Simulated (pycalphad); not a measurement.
An equivalent pycalphad script:

```python
from pycalphad import Database, equilibrium, calculate, variables as v
import numpy as np
db = Database('COST507.tdb')
comps = ['AL', 'ZR', 'VA']
phases = ['AL2ZR', 'AL2ZR3', 'AL3ZR', 'AL3ZR2', 'AL3ZR5', 'AL4ZR5', 'ALZR', 'ALZR2', 'ALZR3', 'BCC_A2', 'FCC_A1', 'HCP_A3', 'LIQUID', 'OMEGA']
eq = equilibrium(db, comps, phases, {v.X('ZR'): 0.546, v.T: np.arange(2350, 499, -40), v.P: 101325, v.N: 1}, output=['HM', 'SM'])
```

All values are pycalphad results on the COST 507 light-alloy database (1999) (1 atm), not direct measurements. The data set is of 1999 and partly superseded. Amounts are mole fractions of atoms. Kinetics are ignored, which matters at the lower temperatures.

Results at three of the temperatures:

```
T = 1910.00 K, P = 101325 Pa, N = 1 mol of atoms
G = -151693 J/mol, H = 35967 J/mol, S = 98.25 J/(mol K)  (SER reference)
chemical potentials (J/mol): Al -150489, Zr -152693
phase             fraction      x(Al)      x(Zr)
LIQUID              1.0000     0.4540     0.5460
```

```
T = 830.00 K, P = 101325 Pa, N = 1 mol of atoms
G = -72618 J/mol, H = -26536 J/mol, S = 55.52 J/(mol K)  (SER reference)
chemical potentials (J/mol): Al -89047, Zr -58957
phase             fraction      x(Al)      x(Zr)
AL4ZR5              0.8280     0.4444     0.5556
ALZR                0.1720     0.5000     0.5000
```

```
T = 790.00 K, P = 101325 Pa, N = 1 mol of atoms
G = -70428 J/mol, H = -27780 J/mol, S = 53.98 J/(mol K)  (SER reference)
chemical potentials (J/mol): Al -87738, Zr -56034
phase             fraction      x(Al)      x(Zr)
AL4ZR5              0.8280     0.4444     0.5556
ALZR                0.1720     0.5000     0.5000
```

Changes of the phase set, refined by bisection:

| T (°C) | phases above | phases below |
|---|---|---|
| 1498.7 | LIQUID | AL4ZR5 + LIQUID |
| 1492.2 | AL4ZR5 + LIQUID | AL3ZR2 + AL4ZR5 |
| 1256.3 | AL3ZR2 + AL4ZR5 | AL4ZR5 + ALZR |

Database names, with the compositions (at.%) that they take in these runs: AL4ZR5: Zr 56 Al 44; AL3ZR2: Al 60 Zr 40; ALZR: Al 50 Zr 50.
